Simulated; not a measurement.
## How the conductance of Cu/C/Cu changes with thickness

Wanted: T(E), the conductance and its decay constant for Cu/C/Cu. Both electrodes are Cu fcc(001); the barrier is C diamond(001) (C and C faces). In the first transport cell, after relaxation, the nearest pair of electrode and barrier is Cu–C at 2.35 Å, at a slant, at the lower face and Cu–C at 2.35 Å, at a slant, at the upper one. All share a net of side 2.524 Å, which strains the lower electrode by -1.7 % and the barrier by +0.0 %, against typed lattice constants near PBE's. The first steps treat the bulk electrodes alone.

Method: PBE DFT, plane waves, PAW files, in the first sound run; inputs show where later runs differ.

### 1. The structure

The structure is tetragonal, space group I4/mmm (No. 139). The conventional cell has a = 2.524 Å, b = 2.524 Å, c = 3.672 Å, α = 90.00°, β = 90.00°, γ = 90.00°. Nearest to Cu lie 12 Cu at 2.52 to 2.56 Å.

### 2. The strained electrode

The electrode is held to the junction's net and relaxed along the normal; its spacing is used for the ideal lead layers.

input.yaml

```yaml
crystal:
  lattice:
    - [2.524, 0.0, 0.0]
    - [0.0, 2.524, 0.0]
    - [0.0, 0.0, 3.672367478]
  atoms:
    - { symbol: Cu, position: [0.0, 0.0, 0.0] }
    - { symbol: Cu, position: [0.5, 0.5, 0.5] }
kpoints:
  mp_grid: { grid: [14, 14, 9] }
scf:
  occupations: { method: fermi_dirac, width: 0.1 }
  max_iter: 150
hamiltonian:
  xc: pbe
relax:
  f_tol: 0.01
  max_steps: 40
  cell: { fix: [a, b, angles] }
```

Launch:

```
$ dft run input.yaml --threads 4 --pin off --max-ram 12288MiB --backend cpu --events-out ev --progress --plain --runs-dir out
```

Numbers of over 12 decimals in the logs are rounded to 6 here.

Output:

```text
Engine: dft, x86_64-unknown-linux-gnu
Pseudopotentials: kind: paw
Pseudopotential: Cu, paw, valence charge 19, recommended cutoff 420 eV (normal), Cu.paw
Functional definition: PBE
  parameter kappa = 0.804
  parameter beta = 0.066725
  exchange = pbe_x(kappa = kappa, mu = beta*pi^2/3)
  correlation = pbe_c(beta = beta)
Crystal: 2 atoms, lattice volume = 23.395 Å³
Basis set: ecut = 420 eV, 469 PW (Γ), exchange–correlation on 36×36×50 points (8 copies of the dense FFT grid, shifted against one another)
Bands: 23, of which v1, the nominal top of the filled ones, is band 19 counted from 1 (18 counted from 0)
Symmetry: 32 space group operations
Space group: I4/mmm (ITA 139), of the structure as read, at distance tolerance 2.9e-5 Å
k-points: 180 of 1764
Non-local potential: Cu, projectors of the file, l = 0: 3, l = 1: 2, l = 2: 3, l = 3: 1
PAW form: soft (Blöchl's): semilocal exchange-correlation on the pseudo side does not see the compensation charge
PAW one-centre angular grid: Cu, 590 points (default); XC on 64 Gauss nodes
Initial density: superposition of atomic densities (neutral atoms: chi_scale 0, normalization atom), corrected by the library's trained network
Initial wavefunctions: pseudopotential atomic-orbital guess
Functional: x = pbe(κ = 0.804, μ = 0.219515), c = pbe(β = 0.066725)
SCF iter   1: F=—  HF=-13250.350682 eV  |F-HF|=—  |Δ(HF+E_count)|=         —  Δρ=7.95e-4  dr2=4.12e-5  ethr=1.77e-3  ⟨swp⟩=4.9  Hψ=15022  notcnv=0
preconditioner: auto → none  [metal: Δε(μ)=0.030 eV  Ē_g=10.798 eV  σ=0.100 eV  W_gap=0.07  n_scr=6 (ndim 8)  ℏωp=36.0 eV  f_vac=0.000  D(μ)=0.62/eV (n_scr^D=2)  sad-step TF]
SCF iter   2: F=—  HF=-13250.351044 eV  |F-HF|=—  |Δ(HF+E_count)|=   3.62e-4  Δρ=5.43e-4  dr2=2.89e-5  ethr=1.09e-7  ⟨swp⟩=3.0  Hψ=10955  notcnv=0
SCF iter   3: F=—  HF=-13250.351076 eV  |F-HF|=—  |Δ(HF+E_count)|=   3.16e-5  Δρ=2.62e-4  dr2=7.15e-6  ethr=7.61e-8  ⟨swp⟩=2.0  Hψ=6118  notcnv=0
SCF iter   4: F=—  HF=-13250.351075 eV  |F-HF|=—  |Δ(HF+E_count)|=   9.95e-7  Δρ=2.86e-5  dr2=5.90e-8  ethr=1.88e-8  ⟨swp⟩=2.0  Hψ=6000  notcnv=0
iter 5 did not close the SCF: its close was put off for the readings that it lacked (scf_convergence_deferred on its scf_iter line)
SCF iter   5: F=-13250.351075 eV  HF=-13250.351075 eV  |F-HF|=3.63e-9  |Δ(HF+E_count)|=   5.28e-8  Δρ=5.39e-6  dr2=9.84e-10  ethr=1.55e-10  ⟨swp⟩=2.0  Hψ=6372  notcnv=0
SCF iter   6: F=-13250.351075 eV  HF=-13250.351075 eV  |F-HF|=1.11e-10  |Δ(HF+E_count)|=   5.20e-9  Δρ=6.18e-7  dr2=2.35e-11  ethr=2.59e-12  ⟨swp⟩=1.5  Hψ=13300  notcnv=0
SCF 1 converged in 6 iterations: F = -13250.351075 eV  dr2 = 2.35e-11
  greatest PAW one-centre occupation: 1.000 electrons in one spin orbital (limit 2), on the Cu atom at site 1 (counted from 0), in its partial waves of l = 0
relax step   1: F+E_penalty+E_count = -13250.35107460 eV  Δ(F+E_penalty+E_count) = +0.000e0 eV  max|allowed force component| = 8.061e-30 eV/Å  Δτ_max = 0.0000 Å  P = +3.302 GPa  Ω = 23.395 Å³  fix = [a, b, alpha, beta, gamma]  reactions: a +4.089, b +4.089 GPa  (6 SCF iters, dr2 threshold 1.00e-7 eV, accepted)
Crystal: 2 atoms, lattice volume = 23.473 Å³
Initial density: handed on by an earlier stage of this run
Initial wavefunctions: those handed on with the density
iter 1 solved again at ethr=6.61e-7 eV; its pass at ethr=3.10e-3 eV (dr2=2.51e-4 eV) is discarded
SCF iter   1: F=—  HF=-13250.351738 eV  |F-HF|=—  |Δ(HF+E_count)|=         —  Δρ=1.26e-3  dr2=2.35e-4  ethr=6.61e-7  ⟨swp⟩=2.1  Hψ=19016  notcnv=0
preconditioner: auto → none  [metal: Δε(μ)=0.024 eV  Ē_g=10.781 eV  σ=0.100 eV  W_gap=0.06  n_scr=6 (ndim 8)  ℏωp=35.9 eV  f_vac=0.000  D(μ)=0.63/eV (n_scr^D=2)]
SCF iter   2: F=—  HF=-13250.351696 eV  |F-HF|=—  |Δ(HF+E_count)|=   4.24e-5  Δρ=1.35e-4  dr2=1.39e-6  ethr=6.19e-7  ⟨swp⟩=2.1  Hψ=5772  notcnv=0
SCF iter   3: F=—  HF=-13250.351699 eV  |F-HF|=—  |Δ(HF+E_count)|=   3.01e-6  Δρ=9.05e-5  dr2=1.44e-6  ethr=3.67e-9  ⟨swp⟩=2.0  Hψ=7575  notcnv=0
iter 4 did not close the SCF: its close was put off for the readings that it lacked (scf_convergence_deferred on its scf_iter line)
SCF iter   4: F=-13250.351699 eV  HF=-13250.351699 eV  |F-HF|=1.76e-8  |Δ(HF+E_count)|=   3.07e-7  Δρ=1.15e-5  dr2=6.91e-9  ethr=3.67e-9  ⟨swp⟩=2.2  Hψ=5507  notcnv=0
iter 5 did not close the SCF: its close was put off for the readings that it lacked (scf_convergence_deferred on its scf_iter line)
SCF iter   5: F=-13250.351699 eV  HF=-13250.351699 eV  |F-HF|=2.18e-9  |Δ(HF+E_count)|=   2.09e-8  Δρ=3.25e-6  dr2=1.17e-9  ethr=1.82e-11  ⟨swp⟩=2.0  Hψ=7576  notcnv=0
SCF iter   6: F=-13250.351699 eV  HF=-13250.351699 eV  |F-HF|=7.28e-12  |Δ(HF+E_count)|=  4.71e-10  Δρ=3.06e-7  dr2=7.41e-12  ethr=3.08e-12  ⟨swp⟩=1.8  Hψ=11565  notcnv=0
SCF 2 converged in 6 iterations: F = -13250.351699 eV  dr2 = 7.41e-12
relax step   2: F+E_penalty+E_count = -13250.35169874 eV  Δ(F+E_penalty+E_count) = -6.241e-4 eV  max|allowed force component| = 7.876e-30 eV/Å  Δτ_max = 0.0000 Å  P = +2.794 GPa  Ω = 23.473 Å³  energy of the carried Pulay correction = -6.184e-5 eV  fix = [a, b, alpha, beta, gamma]  reactions: a +3.648, b +3.648 GPa  (6 SCF iters, dr2 threshold 2.00e-7 eV, accepted)
Crystal: 2 atoms, lattice volume = 23.605 Å³
Basis set: ecut = 420 eV, 477 PW (Γ), exchange–correlation on 36×36×50 points (8 copies of the dense FFT grid, shifted against one another)
iter 1 solved again at ethr=1.88e-6 eV; its pass at ethr=3.10e-3 eV (dr2=7.16e-4 eV) is discarded
SCF iter   1: F=—  HF=-13250.352194 eV  |F-HF|=—  |Δ(HF+E_count)|=         —  Δρ=2.12e-3  dr2=6.73e-4  ethr=1.88e-6  ⟨swp⟩=2.0  Hψ=19282  notcnv=0
preconditioner: auto → none  [metal: Δε(μ)=0.005 eV  Ē_g=10.744 eV  σ=0.100 eV  W_gap=0.01  n_scr=6 (ndim 8)  ℏωp=35.8 eV  f_vac=0.000  D(μ)=0.65/eV (n_scr^D=2)]
SCF iter   2: F=—  HF=-13250.352057 eV  |F-HF|=—  |Δ(HF+E_count)|=   1.37e-4  Δρ=2.26e-4  dr2=3.99e-6  ethr=1.77e-6  ⟨swp⟩=2.1  Hψ=5741  notcnv=0
SCF iter   3: F=—  HF=-13250.352054 eV  |F-HF|=—  |Δ(HF+E_count)|=   3.46e-6  Δρ=1.53e-4  dr2=4.12e-6  ethr=1.05e-8  ⟨swp⟩=2.0  Hψ=7576  notcnv=0
iter 4 did not close the SCF: its close was put off for the readings that it lacked (scf_convergence_deferred on its scf_iter line)
SCF iter   4: F=-13250.352053 eV  HF=-13250.352053 eV  |F-HF|=4.86e-8  |Δ(HF+E_count)|=   8.84e-7  Δρ=1.90e-5  dr2=1.90e-8  ethr=1.05e-8  ⟨swp⟩=2.2  Hψ=5492  notcnv=0
iter 5 did not close the SCF: its close was put off for the readings that it lacked (scf_convergence_deferred on its scf_iter line)
SCF iter   5: F=-13250.352053 eV  HF=-13250.352053 eV  |F-HF|=5.32e-9  |Δ(HF+E_count)|=   5.77e-8  Δρ=4.97e-6  dr2=2.73e-9  ethr=5.00e-11  ⟨swp⟩=2.0  Hψ=7573  notcnv=0
SCF iter   6: F=-13250.352053 eV  HF=-13250.352053 eV  |F-HF|=1.64e-11  |Δ(HF+E_count)|=   1.16e-9  Δρ=4.64e-7  dr2=1.64e-11  ethr=7.19e-12  ⟨swp⟩=1.9  Hψ=12032  notcnv=0
SCF 3 converged in 6 iterations: F = -13250.352053 eV  dr2 = 1.64e-11
relax step   3: F+E_penalty+E_count = -13250.35205274 eV  Δ(F+E_penalty+E_count) = -3.540e-4 eV  max|allowed force component| = 7.889e-31 eV/Å  Δτ_max = 0.0000 Å  P = +1.960 GPa  Ω = 23.605 Å³  energy of the carried Pulay correction = -1.658e-4 eV  fix = [a, b, alpha, beta, gamma]  reactions: a +2.924, b +2.924 GPa  (6 SCF iters, dr2 threshold 2.00e-7 eV, accepted)
Initial wavefunctions: pseudopotential atomic-orbital guess (no wavefunctions were taken with the density)
iter 1 solved again at ethr=1.81e-9 eV; its pass at ethr=3.10e-3 eV (dr2=6.86e-7 eV) is discarded
SCF iter   1: F=—  HF=-13250.352149 eV  |F-HF|=—  |Δ(HF+E_count)|=         —  Δρ=2.82e-4  dr2=4.05e-7  ethr=1.81e-9  ⟨swp⟩=3.4  Hψ=28102  notcnv=0
preconditioner: auto → none  [metal: Δε(μ)=0.004 eV  Ē_g=10.733 eV  σ=0.100 eV  W_gap=0.01  n_scr=6 (ndim 8)  ℏωp=35.8 eV  f_vac=0.000  D(μ)=0.65/eV (n_scr^D=2)]
SCF iter   2: F=—  HF=-13250.352195 eV  |F-HF|=—  |Δ(HF+E_count)|=   4.63e-5  Δρ=1.41e-4  dr2=1.14e-7  ethr=1.06e-9  ⟨swp⟩=1.0  Hψ=4140  notcnv=0
SCF iter   3: F=—  HF=-13250.352208 eV  |F-HF|=—  |Δ(HF+E_count)|=   1.28e-5  Δρ=1.47e-5  dr2=1.62e-8  ethr=3.01e-10  ⟨swp⟩=1.6  Hψ=4826  notcnv=0
SCF iter   4: F=—  HF=-13250.352208 eV  |F-HF|=—  |Δ(HF+E_count)|=   5.12e-8  Δρ=1.51e-6  dr2=2.99e-11  ethr=4.26e-11  ⟨swp⟩=2.0  Hψ=6028  notcnv=0
iter 5 did not close the SCF: its close was put off for the readings that it lacked (scf_convergence_deferred on its scf_iter line)
SCF iter   5: F=-13250.352208 eV  HF=-13250.352208 eV  |F-HF|=1.82e-12  |Δ(HF+E_count)|=   1.36e-9  Δρ=1.03e-7  dr2=1.33e-12  ethr=1.00e-12  ⟨swp⟩=1.0  Hψ=4140  notcnv=0
iter 6 did not close the SCF: its close was put off for the readings that it lacked (scf_convergence_deferred on its scf_iter line)
SCF iter   6: F=-13250.352208 eV  HF=-13250.352208 eV  |F-HF|=3.64e-12  |Δ(HF+E_count)|=  1.82e-12  Δρ=1.69e-8  dr2=1.49e-14  ethr=1.00e-12  ⟨swp⟩=1.0  Hψ=4140  notcnv=0
iter 7 did not close the SCF: its close was put off for the readings that it lacked (scf_convergence_deferred on its scf_iter line)
SCF iter   7: F=-13250.352208 eV  HF=-13250.352208 eV  |F-HF|=1.82e-12  |Δ(HF+E_count)|=    0.00e0  Δρ=1.53e-9  dr2=1.80e-16  ethr=1.00e-12  ⟨swp⟩=1.0  Hψ=4140  notcnv=0
iter 8 did not close the SCF: its close was put off for the readings that it lacked (scf_convergence_deferred on its scf_iter line)
SCF iter   8: F=-13250.352208 eV  HF=-13250.352208 eV  |F-HF|=0.00e0  |Δ(HF+E_count)|=  1.82e-12  Δρ=1.06e-10  dr2=8.71e-19  ethr=1.00e-12  ⟨swp⟩=1.0  Hψ=4140  notcnv=0
SCF iter   9: F=-13250.352208 eV  HF=-13250.352208 eV  |F-HF|=0.00e0  |Δ(HF+E_count)|=  1.82e-12  Δρ=4.42e-11  dr2=2.73e-19  ethr=1.00e-12  ⟨swp⟩=1.8  Hψ=10036  notcnv=0
SCF 4 converged in 9 iterations: F = -13250.352208 eV  dr2 = 2.73e-19
relax step   4: F+E_penalty+E_count = -13250.35220819 eV  Δ(F+E_penalty+E_count) = -1.555e-4 eV  max|allowed force component| = 7.094e-30 eV/Å  Δτ_max = 0.0000 Å  P = +1.950 GPa  Ω = 23.605 Å³  fix = [a, b, alpha, beta, gamma]  reactions: a +2.916, b +2.916 GPa  stress off target by 1.63e-2 GPa on what of the cell is left free  SCF on the basis re-selected at this cell (its energy is not comparable with the rows above)  (9 SCF iters)
basis re-selected at this cell: Δ(F+E_penalty+E_count) = -1.555e-4 eV, ΔP = -0.011 GPa vs the last step (what re-selecting the basis moved, of the pressure what is left beyond the Pulay correction that the steps carried, after the strain that the cell walked since its last selection, with what the two solves' SCF thresholds leave and, on support functions, any second-order correction that the steps lacked; it is no m [...]
SCF converged after 9 iterations
Free energy (F): -13250.352208 eV
Harris-Foulkes:  -13250.352208 eV  (|F-HF|=0.00e0)
Internal energy: -13250.331161 eV  (E = F + TS)
E sigma→0 (E₀):  -13250.341684 eV
Entropy (-TS):   -0.021047 eV (-10.524 meV/atom)
Fermi energy:    16.782478 eV
--- Per-component energies (eV) ---
  E_band       = -718.318000
  E_kinetic    = 599.912586
  E_local      = -8098.397589  (includes V_loc(G=0)·N_el)
  E_nonlocal   = 779.414355
  E_hartree    = 3567.615680
  E_xc         = -179.204409
  E_vxc        = -231.267113  (∫ρ·V_xc dr)
  E_paw        = -3325.507826  (= ΣΔE_a)
  E_vpaw       = -903.212110  (= ΣTr[D̂ρ^β])
  E_aug_tail   = 0.000513  (compensation charges beyond the density's cutoff)
  E_ewald      = -6594.164470
  E_smearing   = -0.021047  (= −TS)
  E_closure    = 0.000000  (closes the sum)
  Σ components = -13250.352208   (vs F -13250.352208, Δ=0.00e0)
--- Forces (eV/Å), atoms counted from 1 ---
  atom   1  Cu    -0.00000000     0.00000000     0.00000000
  atom   2  Cu     0.00000000     0.00000000     0.00000000
  max |Σ_I F_I| component: 9.91e-30 eV/Å
--- Stress (GPa, compression-positive) ---
        2.916453       0.000000       0.000000
        0.000000       2.916453       0.000000
        0.000000       0.000000       0.016259
  P = ⅓ Tr σ = 1.9497 GPa (19.497 kbar)
--- Relaxed structure (3 steps of the walk, 3 accepted, 1 SCFs on fresh bases) ---
  F+E_penalty+E_count = -13250.35220819 eV   max|allowed force component| = 7.094e-30 eV/Å   (the final SCF, on the basis selected at the relaxed cell)
  cell:  # Å, volume = 23.6054 Å³
    - [2.524, 0, 0.0]
    - [0, 2.524, 0.0]
    - [0.0, 0.0, 3.705383]
  atoms:
    - { symbol: Cu, position: [0.0, 0.0, 0.0] }
    - { symbol: Cu, position: [0.5, 0.5, 0.500000] }
```

Run time: 7.3 s. Hardware: 4 threads of Intel Xeon Platinum 8375C at 2.90GHz (Ice Lake), shared host; peak memory 0.45 GiB.

Relaxation path:

```tsv
step	energy less that of the first step (eV)	largest force component (eV/Å)	pressure (GPa)	volume (Å³)
1	0.0000	0.0000	3.30	23.40
2	-0.0006	0.0000	2.79	23.47
3	-0.0010	0.0000	1.96	23.61
4*	-0.0011	0.0000	1.95	23.61
```

Relaxation steps marked * repeat the geometry before them on a plane-wave basis chosen anew for their cell, so energy and pressure can jump there.

Forces are held to the 32 operations that the run works with; a distortion that breaks them can't arise in this run.

```tsv
conventional cell, symmetrised	before	after	change
a (Å)	2.524	2.524	+0.0 %
b (Å)	2.524	2.524	+0.0 %
c (Å)	3.672	3.705	+0.9 %
volume (Å³/atom)	11.70	11.80	+0.9 %
```

Final coordinates:

```xyz
2
Lattice="2.5240 0.0000 0.0000 0.0000 2.5240 0.0000 0.0000 0.0000 3.7054" Properties=species:S:1:pos:R:3 pbc="T T T"
Cu    0.0000    0.0000    0.0000
Cu    1.2620    1.2620    1.8527
```

This step gave:

```yaml
free_energy: -13250.3522 eV
fermi_energy: 16.78 eV
pressure: 1.950 GPa
```

[end of part 1 of 6]

[Logs are printed without paths, hosts, clocks, repeated set-up lines and the standing remarks that a program may print on its own settings, such as how far it seeks lower states.]

[Hosts, paths, dates, database ids (printed as entryN), source tags and the programs' standing remarks are cut or masked in the printed files.]
